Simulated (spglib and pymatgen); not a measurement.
Simulated powder pattern, Fe Kα, λ = 1.93735 Å (kinematic, ideal powder, no thermal factors, no anomalous dispersion; the 14 strongest lines at most, above 1 %, up to 2θ = 90°):

| 2θ (°) | I/Imax (%) |
|---|---|
| 28.18 | 20 |
| 34.75 | 28 |
| 38.26 | 60 |
| 42.21 | 24 |
| 52.12 | 17 |
| 52.63 | 100 |
| 53.22 | 8.6 |
| 55.22 | 53 |
| 63.13 | 5.0 |
| 66.91 | 19 |
| 73.34 | 5.6 |
| 79.37 | 11 |
| 80.26 | 11 |
| 81.90 | 18 |

Task: To which candidate does the pattern belong?
A) Rb3Sn4Au, Pmmn, origin choice 1 (No. 59), a = 7.2742 Å, b = 13.2187 Å, c = 6.6226 Å, α = β = γ = 90.00°
B) BaSn3Au, I4mm (No. 107), a = b = 5.0704 Å, c = 11.2106 Å, α = β = γ = 90.00°
C) CuSnF6, P-1 (No. 2), a = 4.9895 Å, b = 5.0410 Å, c = 5.3970 Å, α = 63.57°, β = 89.79°, γ = 61.79°
D) CuSnAu, I4/mmm (No. 139), a = b = 4.1804 Å, c = 12.9766 Å, α = β = γ = 90.00°

Result: D, CuSnAu, I4/mmm (No. 139), a = b = 4.1804 Å, c = 12.9766 Å, α = β = γ = 90.00°

Other candidates: Rb3Sn4Au, DFT-relaxed, Materials Project mp-17401; BaSn3Au, DFT-relaxed, Materials Project mp-1068048; CuSnF6, DFT-relaxed, Materials Project mp-4701.

The structure is the DFT-relaxed one (GGA, GGA+U or r2SCAN) of Materials Project entry mp-1071623. Analysis: spglib and pymatgen, 0.01 Å.
